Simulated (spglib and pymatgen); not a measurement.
HoSbRh: one structure

Data:

```
HoSbRh
1.0
    7.11662     0.00000     0.00000
    0.00000     4.53750     0.00000
    0.00000     0.00000     7.77190
Ho Sb Rh
4 4 4
Direct
  0.50966   0.25000   0.79745
  0.49034   0.75000   0.20255
  0.99034   0.75000   0.29745
  0.00966   0.25000   0.70255
  0.69565   0.25000   0.40837
  0.30435   0.75000   0.59163
  0.80435   0.75000   0.90837
  0.19565   0.25000   0.09163
  0.80490   0.25000   0.08101
  0.19510   0.75000   0.91899
  0.69510   0.75000   0.58101
  0.30490   0.25000   0.41899
```

### Question
Reduce this cell to its standard setting and name the space group.

### Answer
Orthorhombic, point group mmm, Pearson symbol oP12; the primitive cell holds 12 atoms. Sites, in one of the equivalent choices of origin:

Space group Pnma (No. 62); a = 7.117 Å, b = 4.537 Å, c = 7.772 Å, α = 90.00°, β = 90.00°, γ = 90.00°

```tsv
atom	site	symmetry	x	y	z
Ho	4c	.m.	0.0097	0.2500	0.7026
Sb	4c	.m.	0.1957	0.2500	0.0916
Rh	4c	.m.	0.3049	0.2500	0.4190
```

Structure: Materials Project mp-1212118, relaxed with DFT. (spglib and pymatgen; tolerance 0.01 Å.)
